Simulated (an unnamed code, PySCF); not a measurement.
Reaction (SMILES): CC(C)C=O + 5 [H][H] (H2) -> 4 C (CH4) + O (H2O)
Each molecule is optimised on its own at B3LYP-D3(BJ)/def2-TZVP (unnamed code), one conformer each, not searched for the lowest.
Geometry of the first species:
```xyz
13

C     -0.9868    -1.0345    -0.5714
C      0.2349    -0.1271    -0.5322
C      1.5114    -0.8618    -0.0973
C      0.0326     1.0792     0.3547
O     -0.9610     1.3209     0.9886
H     -1.1896    -1.4491     0.4171
H     -1.8755    -0.4871    -0.8844
H     -0.8250    -1.8619    -1.2638
H      0.4211     0.2867    -1.5337
H      1.7453    -1.6630    -0.7989
H      2.3703    -0.1888    -0.0571
H      1.3812    -1.3061     0.8917
H      0.9065     1.7668     0.3973
```
Charge 0, spin multiplicity 1.

Property: energy of full hydrogenation (enthalpy at 298 K, with B3LYP-D3(BJ) rigid-rotor harmonic-oscillator terms from PySCF), in kcal/mol. Correlated levels leave the core frozen unless marked. No spin-orbit coupling. No relativistic terms. CBS marks a two-point X^-3 extrapolation of the correlation energy; Hartree-Fock from the larger set. [CCSD(T)-MP2]/basis is that difference in the basis named.

From measured enthalpies of formation at 298 K: -77.5 kcal/mol (CC(C)C=O -51.6, CRC Handbook; [H][H] (H2) 0.0, ATcT 1.112; C (CH4) -17.8, ATcT 1.112; O (H2O) -57.8, ATcT 1.112). It holds spin-orbit effects, and any other conformers, which the calculations lack, and core correlation, which the frozen-core levels lack. This is an older compilation, not checked against later work.

| level | program | energy of full hydrogenation (kcal/mol) | error against measurement |
|---|---|---|---|
| HF/cc-pVTZ | unnamed code | -89.1 | -11.6 |
| B97M-V/def2-TZVPD | unnamed code | -82.4 | -4.9 |
| BHLYP-D4/def2-TZVPD | unnamed code + dftd4 | -83.4 | -5.9 |
| r2SCANh-D4/def2-TZVPD | unnamed code + dftd4 | -78.5 | -1.0 |
| CAM-B3LYP-D3(BJ)/def2-TZVPD | unnamed code + dftd3 | -80.5 | -3.0 |
| CAM-B3LYP-D4/def2-TZVPD | unnamed code + dftd4 | -80.2 | -2.7 |
| B2GP-PLYP-D4/def2-TZVPD | unnamed code + dftd4 | -77.0 | 0.5 |
| B2PLYP-D3(BJ)/def2-TZVPD | unnamed code + dftd3 | -75.9 | 1.6 |
| MP2/aug-cc-pVDZ | unnamed code | -77.3 | 0.2 |
| MP2/cc-pVDZ | unnamed code | -69.1 | 8.4 |
| RI-MP2/cc-pVTZ | unnamed code | -76.0 | 1.5 |
| RI-MP2/CBS(cc-pVTZ,cc-pVQZ) | unnamed code | -77.2 | 0.3 |
| CCSD(T)/cc-pwCVTZ | unnamed code | -76.5 | 1.0 |
| RI-MP2/CBS(cc-pVTZ,cc-pVQZ)+[CCSD(T)-MP2]/cc-pVDZ | unnamed code | -78.3 | -0.8 |
| RI-MP2/CBS(cc-pVTZ,cc-pVQZ)+[CCSD(T)-MP2]/cc-pVTZ | unnamed code | -78.3 | -0.8 |
